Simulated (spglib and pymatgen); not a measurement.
Space group P6₃/mmc (No. 194); a = 5.5604 Å, b = 5.5604 Å, c = 4.3811 Å, α = 90.00°, β = 90.00°, γ = 120.00°

```csv
atom,site,symmetry,x,y,z
Nb,2d,-6m2,0.6667,0.3333,0.2500
Ru,6h,mm2,0.1647,0.3294,0.2500
```

Q: Do the factor-group analysis of the Γ-point phonons.

A: Point group 6/mmm, 8 atoms in the primitive cell, 24 modes. Γ = A1g + A2g + 2B1g + E1g + 3E2g + 2A2u + B1u + B2u + 3E1u + E2u. Acoustic: A2u + E1u. IR active: A2u + 2E1u. Raman active: A1g + E1g + 3E2g. Silent: A2g + 2B1g + B1u + B2u + E2u. (Labels as in phonopy's character tables, standard setting.)

Q: Can this crystal be polar, piezoelectric or chiral, and how many independent tensor components has it?

A: 
| Quantity | Value |
|---|---|
| Point group | 6/mmm |
| Centre of inversion | yes |
| Chiral (Sohncke) group | no |
| Spontaneous polarisation | forbidden |
| Dielectric tensor | 2 independent; non-zero ε11, ε22, ε33 |
| Piezoelectric tensor | all zero |
| Elastic tensor | 5 independent; non-zero C11, C12, C13, C22, C23, C33, C44, C55, C66 |

(Cartesian frame: a along x, b in the xy plane; Voigt indices.)

The structure is the DFT-relaxed one (GGA, GGA+U or r2SCAN) of Materials Project entry mp-1186229. (spglib and pymatgen; tolerance 0.01 Å.)
